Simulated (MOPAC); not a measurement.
A run for MOPAC: AM1 on C2H6O2Si (SMILES O=C(O)C[SiH3]).

```
AM1 1SCF PRECISE CHARGE=0 THREADS=1
C2H6O2Si

O     -1.68545060 1    -0.30088538 1     1.41136160 1
C     -1.23883435 1    -0.20287417 1     0.29744584 1
O     -1.86767971 1     0.50324207 1    -0.67630529 1
C      0.05357604 1    -0.78036525 1    -0.17967735 1
Si     1.50252635 1     0.43004333 1     0.02646805 1
H     -2.67311729 1     0.87017101 1    -0.27945723 1
H      0.27258760 1    -1.67024675 1     0.40960220 1
H     -0.01259394 1    -1.04754935 1    -1.23491574 1
H      2.73632024 1    -0.25166201 1    -0.42620824 1
H      1.27480189 1     1.63761188 1    -0.79648278 1
H      1.63786378 1     0.81251462 1     1.44816894 1
```

It printed:

```
*******************************************************************************
 **                                                                           **
 **                              MOPAC v23.2.5                                **
 **                                                                           **
 *******************************************************************************
 ** MOPAC's Digital Object Identifier: https://doi.org/10.5281/zenodo.6511958 **
 **                                                                           **
 ** Please cite the open-source release paper for use of this MOPAC version:  **
 ** J. E. Moussa and J. J. P. Stewart (2026)                                  **
 ** MOPAC: An open-source semiempirical molecular orbital program             **
 ** J. Open Source Softw., 11(119), 8025, https://doi.org/10.21105/joss.08025 **
 *******************************************************************************

                              AM1 CALCULATION RESULTS

 *******************************************************************************
 *  AM1        - The AM1 Hamiltonian to be used
 *
 *
 *
 *                 CHARGE ON SYSTEM = 0
 *
 *
 *
 *  PRECISE    - TIGHTER CRITERIA TO BE USED
 *  1SCF       - DO 1 SCF AND THEN STOP
 *  THREADS=1  - MULTI-THREADING NOT USED
 *  T=         - A TIME OF 172800.0 SECONDS REQUESTED
 *  DUMP=N     - RESTART FILE WRITTEN EVERY 7200.0 SECONDS REQUESTED
 *******************************************************************************
AM1 1SCF PRECISE CHARGE=0 THREADS=1
 C2H6O2Si

   ATOM   CHEMICAL          X               Y               Z
  NUMBER   SYMBOL      (ANGSTROMS)     (ANGSTROMS)     (ANGSTROMS)

     1       O         -1.68545060  *  -0.30088538  *   1.41136160  *
     2       C         -1.23883435  *  -0.20287417  *   0.29744584  *
     3       O         -1.86767971  *   0.50324207  *  -0.67630529  *
     4       C          0.05357604  *  -0.78036525  *  -0.17967735  *
     5      Si          1.50252635  *   0.43004333  *   0.02646805  *
     6       H         -2.67311729  *   0.87017101  *  -0.27945723  *
     7       H          0.27258760  *  -1.67024675  *   0.40960220  *
     8       H         -0.01259394  *  -1.04754935  *  -1.23491574  *
     9       H          2.73632024  *  -0.25166201  *  -0.42620824  *
    10       H          1.27480189  *   1.63761188  *  -0.79648278  *
    11       H          1.63786378  *   0.81251462  *   1.44816894  *



          CARTESIAN COORDINATES

    NO.       ATOM           X           Y           Z

     1         O         -1.6855     -0.3009      1.4114
     2         C         -1.2388     -0.2029      0.2974
     3         O         -1.8677      0.5032     -0.6763
     4         C          0.0536     -0.7804     -0.1797
     5        Si          1.5025      0.4300      0.0265
     6         H         -2.6731      0.8702     -0.2795
     7         H          0.2726     -1.6702      0.4096
     8         H         -0.0126     -1.0475     -1.2349
     9         H          2.7363     -0.2517     -0.4262
    10         H          1.2748      1.6376     -0.7965
    11         H          1.6379      0.8125      1.4482

  H: (AM1): M.J.S. DEWAR ET AL, J. AM. CHEM. SOC. 107 3902-3909 (1985)
  C: (AM1): M.J.S. DEWAR ET AL, J. AM. CHEM. SOC. 107 3902-3909 (1985)
  O: (AM1): M.J.S. DEWAR ET AL, J. AM. CHEM. SOC. 107 3902-3909 (1985)
 Si: (AM1): M.J.S.DEWAR, C. JIE, ORGANOMETALLICS, 6, 1486-1490 (1987).

           Empirical Formula: C2 H6 O2 Si  =    11 atoms



      MOLECULAR POINT GROUP   :   C1


      RHF CALCULATION, NO. OF DOUBLY OCCUPIED LEVELS = 15


 -------------------------------------------------------------------------------
 AM1 1SCF PRECISE CHARGE=0 THREADS=1
 C2H6O2Si



     1SCF WAS SPECIFIED, SO BFGS WAS NOT USED
     SCF FIELD WAS ACHIEVED


                              AM1 CALCULATION
                                                       MOPAC v23.2.5 Linux




          FINAL HEAT OF FORMATION =        -96.93127 KCAL/MOL =    -405.56044 KJ/MOL


          COSMO AREA              =        129.42 SQUARE ANGSTROMS
          COSMO VOLUME            =        120.87 CUBIC ANGSTROMS

          IONIZATION POTENTIAL    =         11.484329 EV
          HOMO LUMO ENERGIES (EV) =        -11.484  0.561
          NO. OF FILLED LEVELS    =         15
          MOLECULAR WEIGHT        =         90.1537         POINT GROUP:  C1

          MOLECULAR DIMENSIONS (Angstroms)

            Atom       Atom       Distance
            H     9    H     6     5.52649
            H     7    H    10     3.64477
            H    11    H     8     3.27279


          SCF CALCULATIONS        =          1





   ATOM   CHEMICAL          X               Y               Z
  NUMBER   SYMBOL      (ANGSTROMS)     (ANGSTROMS)     (ANGSTROMS)

     1       O         -1.68545060  *  -0.30088538  *   1.41136160  *
     2       C         -1.23883435  *  -0.20287417  *   0.29744584  *
     3       O         -1.86767971  *   0.50324207  *  -0.67630529  *
     4       C          0.05357604  *  -0.78036525  *  -0.17967735  *
     5      Si          1.50252635  *   0.43004333  *   0.02646805  *
     6       H         -2.67311729  *   0.87017101  *  -0.27945723  *
     7       H          0.27258760  *  -1.67024675  *   0.40960220  *
     8       H         -0.01259394  *  -1.04754935  *  -1.23491574  *
     9       H          2.73632024  *  -0.25166201  *  -0.42620824  *
    10       H          1.27480189  *   1.63761188  *  -0.79648278  *
    11       H          1.63786378  *   0.81251462  *   1.44816894  *

                             CARTESIAN COORDINATES

   1    O       -1.685450600    -0.300885380     1.411361600
   2    C       -1.238834350    -0.202874170     0.297445840
   3    O       -1.867679710     0.503242070    -0.676305290
   4    C        0.053576040    -0.780365250    -0.179677350
   5   Si        1.502526350     0.430043330     0.026468050
   6    H       -2.673117290     0.870171010    -0.279457230
   7    H        0.272587600    -1.670246750     0.409602200
   8    H       -0.012593940    -1.047549350    -1.234915740
   9    H        2.736320240    -0.251662010    -0.426208240
  10    H        1.274801890     1.637611880    -0.796482780
  11    H        1.637863780     0.812514620     1.448168940


           Empirical Formula: C2 H6 O2 Si  =    11 atoms



      MOLECULAR POINT GROUP   :   C1


                  EIGENVALUES
 -41.13526 -37.11740 -31.09029 -22.38366 -19.07886 -17.50717 -16.99262 -15.59423
 -14.64682 -14.38175 -12.74170 -12.49237 -12.09535 -12.03006 -11.48433   0.56057
   1.27376   1.40107   1.53278   1.87222   2.48034   3.69493   4.19678   4.63279
   4.99505   6.71740


              NET ATOMIC CHARGES AND DIPOLE CONTRIBUTIONS

  ATOM NO.   TYPE          CHARGE      No. of ELECS.   s-Pop       p-Pop
    1          O          -0.344018        6.3440     1.90706     4.43695
    2          C           0.323953        3.6760     1.22185     2.45419
    3          O          -0.304949        6.3049     1.86491     4.44004
    4          C          -0.460167        4.4602     1.25165     3.20852
    5         Si           0.776707        3.2233     0.85410     2.36920
    6          H           0.234069        0.7659     0.76593
    7          H           0.127247        0.8728     0.87275
    8          H           0.126946        0.8731     0.87305
    9          H          -0.163560        1.1636     1.16356
   10          H          -0.158985        1.1590     1.15899
   11          H          -0.157244        1.1572     1.15724
 DIPOLE           X         Y         Z       TOTAL
 POINT-CHG.     1.873     0.426    -1.350     2.348
 HYBRID        -0.884    -0.311     0.022     0.937
 SUM            0.990     0.115    -1.328     1.660


          ATOMIC ORBITAL ELECTRON POPULATIONS

     Atom    s        px        py        pz
    1  O   1.90706   1.66673   1.56919   1.20103
    2  C   1.22185   0.85722   0.76518   0.83179
    3  O   1.86491   1.39367   1.64485   1.40152
    4  C   1.25165   1.03141   1.10822   1.06889
    5 Si   0.85410   0.75452   0.78324   0.83144
    6  H   0.76593
    7  H   0.87275
    8  H   0.87305
    9  H   1.16356
   10  H   1.15899
   11  H   1.15724

 **********************
 *                    *
 * JOB ENDED NORMALLY *
 *                    *
 **********************




 == MOPAC DONE ==
```

The run finished.

Cost: about 0.04 core-seconds (a rough figure).
